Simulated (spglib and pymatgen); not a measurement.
Sr₃Ca(CuO₃)₂ in Cm

```cif
data_Ca2Cu4O12Sr6
_chemical_formula_sum 'Sr6 Ca2 Cu4 O12'
_space_group_name_H-M_alt 'Cm'
_space_group_IT_number 8
_space_group_name_Hall 'C -2y'
_cell_length_a 13.02895
_cell_length_b 3.93727
_cell_length_c 6.96655
_cell_angle_alpha 90.000
_cell_angle_beta 105.495
_cell_angle_gamma 90.000
loop_
_space_group_symop_operation_xyz
  'x, y, z'
  'x, -y, z'
  'x+1/2, y+1/2, z'
  'x+1/2, -y+1/2, z'
loop_
_atom_site_label
_atom_site_type_symbol
_atom_site_symmetry_multiplicity
_atom_site_Wyckoff_symbol
_atom_site_fract_x
_atom_site_fract_y
_atom_site_fract_z
_atom_site_occupancy
Sr1 Sr 2 a 0.35260 0.50000 0.67630 1
Sr2 Sr 2 a 0.14760 0.00000 0.82660 1
Sr3 Sr 2 a 0.14830 0.00000 0.32170 1
Ca1 Ca 2 a 0.35410 0.50000 0.17700 1
Cu1 Cu 2 a 0.00060 0.50000 0.00620 1
Cu2 Cu 2 a 0.49900 0.00000 0.49360 1
O1 O 2 a 0.15460 0.50000 0.57790 1
O2 O 2 a 0.16000 0.50000 0.07950 1
O3 O 2 a 0.34500 0.00000 0.41160 1
O4 O 2 a 0.34500 0.00000 0.93330 1
O5 O 2 a 0.49630 0.50000 0.49050 1
O6 O 2 a 0.49680 0.50000 0.00570 1
```

Q: How many optical modes are there at Γ, of which symmetry, and which show in IR and Raman spectra?

A: Point group m, 12 atoms in the primitive cell, 36 modes. Γ = 24A' + 12A''. Acoustic: 2A' + A''. IR active: 22A' + 11A''. Raman active: 22A' + 11A''. Silent: none. (Labels as in phonopy's character tables, standard setting.)

Q: Can this crystal be polar, piezoelectric or chiral, and how many independent tensor components has it?

A: 
| Property | Result |
|---|---|
| Point group | m |
| Centre of inversion | no |
| Chiral (Sohncke) group | no |
| Spontaneous polarisation | allowed, components x, z |
| Dielectric tensor | 4 independent; non-zero ε11, ε22, ε33, ε13 |
| Piezoelectric tensor | 10 independent; non-zero d11, d12, d13, d15, d24, d26, d31, d32, d33, d35 |
| Elastic tensor | 13 independent; non-zero C11, C12, C13, C15, C22, C23, C25, C33, C35, C44, C46, C55, C66 |

(Cartesian frame: b along y, a along x; Voigt indices.)

The structure is the DFT-relaxed one (GGA, GGA+U or r2SCAN) of Materials Project entry mp-1218473. Worked out with spglib and pymatgen to 0.01 Å.
